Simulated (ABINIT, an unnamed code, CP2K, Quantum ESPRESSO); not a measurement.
**One structure in several programs: RbHgO3 (Pm-3m, 5 atoms in the cell)**

Self-consistent single point.

```
CELL_PARAMETERS angstrom
      4.39356     0.00000     0.00000
      0.00000     4.39356     0.00000
      0.00000     0.00000     4.39356
ATOMIC_POSITIONS crystal
  Rb 0.00000 0.00000 0.00000
  Hg 0.50000 0.50000 0.50000
  O  0.50000 0.50000 0.00000
  O  0.50000 0.00000 0.50000
  O  0.00000 0.50000 0.50000
```

All programs got the same cell, k-point mesh and kind of occupations (in the unnamed code's words: kpoints.mp_grid.grid = 5 5 5; scf.occupations.method = fermi_dirac; scf.occupations.width = 0.05 eV); potentials, basis and cutoffs are each program's usual ones.

```
code                                                                                       model  pressure (GPa)  k-points       cutoff
----------------  ------------------------------------------------------------------------------  --------------  --------  -----------
ABINIT            PBEsol, norm-conserving pseudopotentials (PseudoDojo nc-sr-04 PBEsol standard)           -6.90        10        42 Ha
Quantum ESPRESSO           PBEsol, PseudoDojo standard norm-conserving (PBESOL) pseudopotentials           -6.89        10        85 Ry
unnamed                                                          PBEsol, PAW files made with PBE           -7.13        10      default
CP2K                  PBEsol, GPW, DZVP-MOLOPT-SR-GTH basis, GTH-PBE potentials (GTH_POTENTIALS)           -4.85        63  grid 500 Ry
```

The spread over the programs that give each value: pressure within 2.28 GPa.

The starting cell comes from a database of computed structures (which also holds hypothetical and non-ambient phases and stackings), without a prior relaxation at this level. Its lattice was rescaled by a random factor within 2.5 % of one. On the unnamed code's run: Spin-orbit coupling is off. In the base run, with a pressure of about -7 GPa the cell is away from its equilibrium volume at this level.

Why do the programs differ, and what cannot be compared?

Differences of this kind can come from the potentials, where these differ, and from what each basis and cutoff leave unconverged. The valence holds different numbers of electrons (ABINIT 47, Quantum ESPRESSO 47, the unnamed code 47, CP2K 39). The zero of total energies and Fermi levels follows the potentials and each program's conventions, so they are not compared here. CP2K uses small atom-centred bases, whose incompleteness enters pressures, forces and empty levels differently from a plane-wave cutoff. The unnamed code's pressure is given at a fixed set of plane waves, as the other plane-wave codes print theirs; with its correction for the finite basis it is -6.85 GPa (the shift of 0.29 GPa shows how far the cutoff is from converged). The pressure of CP2K (cutoff grid 500 Ry) stands apart; its basis, cutoff or potentials may be behind it, which these runs do not show. The programs reduce the same mesh by symmetry to different extents, which changes the work and not the result.

Left out of this page: GPAW (not drawn, or without a comparable value).

Keys are those of the unnamed code.
